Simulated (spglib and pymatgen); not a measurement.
Film: SnClF, Pnma (No. 62), a = 6.1468 Å, b = 4.3474 Å, c = 10.3820 Å, α = β = γ = 90.00°.

Substrate: TiO2, P4₂/mnm (No. 136), a = b = 4.5998 Å, c = 2.9592 Å, α = β = γ = 90.00°; face (110).

**Question.** How well do low-index faces of SnClF match TiO2 (110)? Give a small common cell within about 3 % in length and 1 % in angle.

**Answer.** Several could match; the one computed here: lattice matching after Zur and McGill, cells up to 250 Å², about 3 % in length and 1 % in angle, strain as put on the film; geometry alone, chemistry at the interface ignored.

```tsv
film face	film meshes	substrate meshes	area (Å²)	side 1 (Å)	side 2 (Å)	angle (°)	strain 1 (%)	strain 2 (%)
(100)	none	–	–	–	–	–	–	–
(010)	none	–	–	–	–	–	–	–
(001)	8	11	211.8	8.79	24.46	79.8	+1.1	-2.0
(110)	none	–	–	–	–	–	–	–
```

TiO2: The structure is the DFT-relaxed one (GGA, GGA+U or r2SCAN) of Materials Project entry mp-2657.

Structure: Materials Project mp-27373, relaxed with DFT. By spglib and pymatgen, symprec 0.01 Å.
